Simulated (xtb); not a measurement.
xtb input (GFN2-xTB):

```bash
xtb mol.xyz --gfn 2 --sp --chrg 0 --uhf 0
```
mol.xyz:
```
5

Zn    -0.00119144     0.02643681    -0.01894923
F      0.66784104     1.28324622    -1.04492430
N     -0.54678419    -1.33182992     1.05925181
H     -1.18670939    -1.98475590     0.62343225
H     -0.96062740    -1.03475511     1.93460067
```

End of the output:

```
         :::::::::::::::::::::::::::::::::::::::::::::::::::::
         ::                     SUMMARY                     ::
         :::::::::::::::::::::::::::::::::::::::::::::::::::::
         :: total energy              -9.222211660264 Eh    ::
         :: gradient norm              0.016395612334 Eh/a0 ::
         :: HOMO-LUMO gap              3.651232382758 eV    ::
         ::.................................................::
         :: SCC energy                -9.265670292397 Eh    ::
         :: -> isotropic ES            0.092435407138 Eh    ::
         :: -> anisotropic ES          0.002410509547 Eh    ::
         :: -> anisotropic XC          0.003380920931 Eh    ::
         :: -> dispersion             -0.001361131172 Eh    ::
         :: repulsion energy           0.043458632134 Eh    ::
         :: add. restraining           0.000000000000 Eh    ::
         :: total charge               0.000000000000 e     ::
         :::::::::::::::::::::::::::::::::::::::::::::::::::::

           -------------------------------------------------
          |                Property Printout                |
           -------------------------------------------------

    * Orbital Energies and Occupations

         #    Occupation            Energy/Eh            Energy/eV
      -------------------------------------------------------------
         1        2.0000           -0.7698541             -20.9488
         2        2.0000           -0.6275984             -17.0778
         3        2.0000           -0.5400718             -14.6961
         4        2.0000           -0.5356270             -14.5752
         5        2.0000           -0.4643598             -12.6359
         6        2.0000           -0.4615138             -12.5584
         7        2.0000           -0.4605548             -12.5323
         8        2.0000           -0.4193155             -11.4102 (HOMO)
         9                         -0.2851352              -7.7589 (LUMO)
        10                         -0.1002626              -2.7283
        11                         -0.0961926              -2.6175
        12                          0.0614450               1.6720
        13                          0.1840998               5.0096
        14                          0.6814671              18.5437
      -------------------------------------------------------------
Note: The following floating-point exceptions are signalling: IEEE_DENORMAL
normal termination of xtb
                  HL-Gap            0.1341803 Eh            3.6512 eV
             Fermi-level           -0.3522254 Eh           -9.5845 eV

     #   Z          covCN         q      C6AA      α(0)
     1  30 Zn       1.462     0.354   120.843    21.474
     2   9 F        0.673    -0.351    12.941     4.247
     3   7 N        2.506    -0.380    29.869     8.116
     4   1 H        0.861     0.188     1.167     1.692
     5   1 H        0.861     0.188     1.167     1.692

 Mol. C6AA /au·bohr⁶  :        479.222106
 Mol. C8AA /au·bohr⁸  :      20553.786489
 Mol. α(0) /au        :         37.220765

Wiberg/Mayer (AO) data.
largest (>0.10) Wiberg bond orders for each atom

 ---------------------------------------------------------------------------
     #   Z sym  total        # sym  WBO       # sym  WBO       # sym  WBO
 ---------------------------------------------------------------------------
     1  30 Zn   1.922 --     3 N    1.015     2 F    0.861
     2   9 F    1.077 --     1 Zn   0.861     3 N    0.213
     3   7 N    3.108 --     1 Zn   1.015     4 H    0.940     5 H    0.940
                             2 F    0.213
     4   1 H    0.964 --     3 N    0.940
     5   1 H    0.964 --     3 N    0.940
 ---------------------------------------------------------------------------

Topologies differ in total number of bonds
Writing topology from bond orders to xtbtopo.mol

molecular dipole:
                 x           y           z       tot (Debye)
 q only:       -0.816      -0.953       0.831
   full:       -1.077      -0.827       0.785       3.987
molecular quadrupole (traceless):
                xx          xy          yy          xz          yz          zz
 q only:        1.209       0.286      -1.346      -0.131       2.124       0.137
  q+dip:        2.448       0.751      -2.586      -0.488       3.755       0.138
   full:        2.990       0.199      -3.295       0.074       5.437       0.304

           -------------------------------------------------
          | TOTAL ENERGY               -9.222211660264 Eh   |
          | GRADIENT NORM               0.016395612334 Eh/α |
          | HOMO-LUMO GAP               3.651232382758 eV   |
           -------------------------------------------------

------------------------------------------------------------------------
------------------------------------------------------------------------
 total:
 SCF:
```
